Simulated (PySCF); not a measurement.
Gas-phase reaction: 4 C₄H₆ (butadiene) → 4 C₃H₄ (allene) + C₄H₈ (isobutene)

Energies from PySCF, thermal terms from the rigid-rotor harmonic-oscillator model, ideal gas at 1 bar. Table values come from the NASA 1993 polynomials. † marks an energy on the PBE0/def2-TZVP geometry and frequencies; other levels use their own. CCSD(T) freezes the core. 6-31G* has spherical d functions here. All species are closed-shell singlets. B3LYP is the form with VWN-RPA correlation. CCSD(T) isn't extrapolated to the basis-set limit. The harmonic model lacks anharmonicity and excited electronic states, which grow with temperature; levels with a mode under 35 cm⁻¹ are left out. Internal rotation in C₄H₆ (butadiene), C₄H₈ (isobutene) is treated as a harmonic vibration of one conformer, which makes the entropy rough.

log10 K (1 bar standard state):

```
T (K)  table  B3LYP/6-31G*  BLYP/def2-TZVP†  CCSD(T)/def2-SVP†
-----  -----  ------------  ---------------  -----------------
600    -18.8         -15.3            -12.2              -18.8
1000    -8.5          -5.9             -4.0               -8.0
1200    -6.1          -3.6             -1.9               -5.3
2000    -1.3           0.9              2.0                0.0
2500    -0.1           2.2              3.2                1.5
```
Ten kJ in ΔG° is worth 0.87 decades in K at 600 K and 0.21 at 2500 K.
